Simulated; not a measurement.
Unnamed-code run on HfC (P1, 2 atoms in the cell): self-consistent single point.

Computed with PBE, PAW files (plane waves; the unnamed code).

The change in words: atoms moved at random. Reference geometry:
```
CELL_PARAMETERS angstrom
      0.00000     2.30602     2.30602
      2.30602     0.00000     2.30602
      2.30602     2.30602     0.00000
ATOMIC_POSITIONS crystal
  Hf 0.00000 0.00000 0.00000
  C  0.50000 0.50000 0.50000
```

Reference input (self-consistent single point, DFT, PBE, plane waves, PAW files): basis.ecutwfc = 420 eV; kpoints.mp_grid.grid = 10 10 10; hamiltonian.xc = pbe; hamiltonian.pseudopotentials = {kind: paw} (an earlier, softer set of the program's PAW files); scf.occupations.method = fermi_dirac; scf.occupations.width = 0.05 eV. This run's input differs from it in these lines:

Input for the unnamed code:
```diff
@@ -7,4 +7,4 @@
   atoms:
-    - { symbol: Hf, position_ang: [0.000000, 0.000000, 0.000000] }
-    - { symbol: C, position_ang: [2.306018, 2.306018, 2.306018] }
+    - { symbol: Hf, position_ang: [0.008744, 0.014360, -0.014918] }
+    - { symbol: C, position_ang: [2.297274, 2.291658, 2.320936] }
 basis:
```

The program printed (abridged):

```
SCF iter   1: F=—  HF=-15975.672220 eV  |F-HF|=—  |Δ(HF+E_count)|=         —  Δρ=9.61e-2  dr2=3.10e0  ethr=3.10e-3  ⟨swp⟩=5.3  Hψ=43263  notcnv=0
all-band conjugate gradients solve this SCF's bands
preconditioner: auto → Kerker (q_TF=auto, 2.821 Å⁻¹)
SCF iter   2: F=—  HF=-15975.023149 eV  |F-HF|=—  |Δ(HF+E_count)|=   6.49e-1  Δρ=3.54e-2  dr2=3.19e-1  ethr=3.10e-3  ⟨swp⟩=2.3  Hψ=18040  notcnv=0
   [... lines left out ...]
SCF iter   5: F=—  HF=-15974.963716 eV  |F-HF|=—  |Δ(HF+E_count)|=   1.32e-3  Δρ=1.72e-3  dr2=4.04e-4  ethr=3.03e-5  ⟨swp⟩=2.1  Hψ=18251  notcnv=0
SCF iter   6: F=—  HF=-15974.963719 eV  |F-HF|=—  |Δ(HF+E_count)|=   3.00e-6  Δρ=2.76e-4  dr2=1.85e-5  ethr=1.35e-6  ⟨swp⟩=2.6  Hψ=17614  notcnv=0
SCF iter   7: F=—  HF=-15974.963724 eV  |F-HF|=—  |Δ(HF+E_count)|=   5.34e-6  Δρ=8.47e-5  dr2=1.52e-6  ethr=6.17e-8  ⟨swp⟩=2.3  Hψ=17752  notcnv=0
SCF iter   8: F=-15974.963724 eV  HF=-15974.963724 eV  |F-HF|=1.78e-8  |Δ(HF+E_count)|=   1.33e-7  Δρ=1.72e-5  dr2=4.17e-8  ethr=3.33e-10  ⟨swp⟩=5.8  Hψ=60866  notcnv=0
SCF 1 converged in 8 iterations: F = -15974.963724 eV  dr2 = 4.17e-8
Free energy (F): -15974.963724 eV
Internal energy: -15974.960763 eV  (E = F + TS)
E sigma→0 (E₀):  -15974.962244 eV
Entropy (-TS):   -0.002961 eV (-1.481 meV/atom)
Fermi energy:    19.132805 eV
--- Forces (eV/Å), atoms counted from 1 ---
  atom   1  Hf    -0.14802640    -0.24191575     0.25115654
  atom   2  C      0.14802795     0.24191693    -0.25115825
--- Stress (GPa, compression-positive) ---
        6.398734      -0.089322       0.092890
       -0.089322       6.556547       0.152386
        0.092889       0.152385       6.576940
  P = ⅓ Tr σ = 6.5107 GPa (65.107 kbar)
  The stress holds the Pulay correction. Without it, at fixed plane waves, as pw.x and ABINIT print it: P = 6.3196 GPa
```

The run converged in 8 iterations. Against the reference run the free energy goes up by 4.3 meV/atom, the pressure goes from 6.30 to 6.51 GPa and the largest force goes from 0.000 to 0.379 eV/Å.

The starting cell comes from a database of computed structures (which also holds hypothetical and non-ambient phases and stackings), without a prior relaxation at this level. Its lattice was rescaled by a random factor within 2.5 % of one. For this run, on top of that: atoms moved at random. With a pressure of about 7 GPa the cell is away from its equilibrium volume at this level. The unnamed code's pressure includes its estimate of the finite-basis (Pulay) stress.

Cost on one core of a shared machine: roughly 40 s.
